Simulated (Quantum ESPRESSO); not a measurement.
**BeS (changed cell): field gradients at the nuclei**

```
BeS
1.0
    0.00000     2.45950     2.42297
    2.42297     0.00000     2.42297
    2.42297     2.45950     0.00000
Be S
1 1
Direct
  0.00000   0.00000   0.00000
  0.75000   0.75000   0.75000
```
The cell was made here from a computed Materials Project entry: strained by +1 % along the cube axis and by -0.5 % across it, atoms relaxed (PBE without dispersion, pw.x of a modified build of Quantum ESPRESSO, symmetry kept). The parent is BeS in F-43m; whether this form has been observed was not checked. Stability against distortions was not tested.

Convention: |Vzz| is the largest principal value, η_Q = (Vxx − Vyy)/Vzz, |C_Q| = |eQVzz/h|. Cores are frozen. Against all-electron runs on small test molecules, this scheme's |Vzz| missed by −3 % on S.

Quadrupole moments taken as inputs (sizes, barn, from the tables of PySCF and pymatgen): ⁹Be 0.0529, ³³S 0.0678.

**Question.** What do the calculations give at each independent site (field gradients by the PAW reconstruction of the field gradient on a scalar-relativistic PBE ground state (Quantum ESPRESSO, JTH datasets), 20 Ha, k-mesh 8×8×8 through Γ)?

**Answer.** 
```csv
site,site symmetry,Vzz (10²¹ V/m²),η_Q,∣C_Q∣ (MHz)
Be (atom 1),-4m2,under 0.2,–,under 0.25 (⁹Be)
S (atom 2),-4m2,0.30,0.00,0.49 (³³S)
```
